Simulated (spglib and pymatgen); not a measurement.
```
CELL_PARAMETERS angstrom
     -2.75007     2.75007     4.09724
      2.75007    -2.75007     4.09724
      2.75007     2.75007    -4.09724
ATOMIC_POSITIONS crystal
  Cs 0.00000 0.00000 0.00000
```

Problem. Convert this structure to an XYZ file.

Solution. 
```xyz
1
Lattice="-2.7501 2.7501 4.0972 2.7501 -2.7501 4.0972 2.7501 2.7501 -4.0972" Properties=species:S:1:pos:R:3 pbc="T T T"
Cs     0.0000     0.0000     0.0000
```

The structure is the DFT-relaxed one (GGA, GGA+U or r2SCAN) of Materials Project entry mp-1183694. Analysis: spglib and pymatgen, 0.01 Å.
